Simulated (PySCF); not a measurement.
Gas-phase reaction: CH₃I → HI + 2 H + C

Computed with PySCF (xtb for GFN2) and rigid-rotor harmonic-oscillator thermochemistry at 1 bar. † marks an energy on the PBE0/def2-TZVP geometry and frequencies; other levels use their own. MP2 and CCSD(T) freeze the core. Open shells (unrestricted): H (multiplicity 2), C (multiplicity 3, electronic degeneracy 9); the rest are closed-shell singlets. GFN2 has no spin-polarisation term. Spin-orbit splitting is ignored; it lowers the true energy and changes the entropy of C. I: scalar-relativistic def2 core potential, no spin-orbit coupling. MP2 isn't extrapolated to the basis-set limit; its ΔH°(298 K) is 1111.1 kJ in def2-SVP and 1150.5 kJ in def2-TZVPP. CCSD(T) isn't extrapolated to the basis-set limit; its ΔH°(298 K) is 1101.9 kJ in def2-SVP and 1134.9 kJ in def2-TZVPP. The harmonic model lacks anharmonicity and excited electronic states, which grow with temperature; levels with a mode under 35 cm⁻¹ are left out.

| level | ΔE electronic, kJ | ΔH°(298 K), kJ | ΔS°(298 K), J/K | ΔG°(800 K), kJ |
|---|---|---|---|---|
| BLYP/def2-TZVP† | 1210 | 1145 | 341 | 861 |
| CCSD(T)/def2-SVP† | 1168 | 1102 | 341 | 818 |
| GFN2-xTB | 1492 | 1428 | 340 | 1144 |
| MP2/def2-SVP† | 1177 | 1111 | 341 | 827 |
| MP2/def2-TZVPP† | 1216 | 1150 | 341 | 867 |
| PBE0/def2-QZVP† | 1234 | 1168 | 341 | 885 |
| ωB97M-V/def2-TZVP† | 1227 | 1161 | 341 | 878 |
| ωB97X-V/def2-TZVP† | 1227 | 1161 | 341 | 877 |
ΔH° is lowest at CCSD(T)/def2-SVP† and highest at GFN2-xTB. No reference value is set beside these.
